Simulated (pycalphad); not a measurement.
An equivalent pycalphad script:

```python
from pycalphad import Database, equilibrium, calculate, variables as v
import numpy as np
db = Database('COST507.tdb')
comps = ['AL', 'TI', 'VA']
phases = ['AL11TI5', 'AL2TI', 'AL3M_D022', 'ALM_D019', 'ALTI', 'BCC_A2', 'FCC_A1', 'HCP_A3', 'LIQUID']
eq = equilibrium(db, comps, phases, {v.X('TI'): 0.007, v.T: np.arange(1850, 499, -75), v.P: 101325, v.N: 1}, output=['HM', 'SM'])
```

Source of the numbers: pycalphad with the COST 507 light-alloy database (1999); pressure 1 atm. The data set is of 1999 and partly superseded. Amounts are mole fractions of atoms. Diffusion is slow at the low end, where real alloys seldom reach equilibrium.

Results at three of the temperatures:

```
T = 1700.00 K, P = 101325 Pa, N = 1 mol of atoms
G = -101380 J/mol, H = 52525 J/mol, S = 90.53 J/(mol K)  (SER reference)
chemical potentials (J/mol): Al -100726, Ti -194184
phase             fraction      x(Al)      x(Ti)
LIQUID              1.0000     0.9930     0.0070
```

```
T = 1025.00 K, P = 101325 Pa, N = 1 mol of atoms
G = -45279 J/mol, H = 30608 J/mol, S = 74.04 J/(mol K)  (SER reference)
chemical potentials (J/mol): Al -44541, Ti -149893
phase             fraction      x(Al)      x(Ti)
LIQUID              0.9795     0.9981     0.0019
AL3M_D022           0.0205     0.7500     0.2500
```

```
T = 650.00 K, P = 101325 Pa, N = 1 mol of atoms
G = -23236 J/mol, H = 8392 J/mol, S = 48.66 J/(mol K)  (SER reference)
chemical potentials (J/mol): Al -22381, Ti -144612
phase             fraction      x(Al)      x(Ti)
FCC_A1              0.9755     0.9991   0.000907
AL3M_D022           0.0245     0.7500     0.2500
```

Changes of the phase set, refined by bisection:

```
T (°C)        phases above        phases below
------  ------------------  ------------------
893.1               liquid  AL3M_D022 + liquid
664.9   AL3M_D022 + liquid        fcc + liquid
664.7         fcc + liquid                 fcc
655.9                  fcc     AL3M_D022 + fcc
```

Database names, with the compositions (at.%) that they take in these runs: AL3M_D022: Al 75 Ti 25. FCC_A1 is fcc.
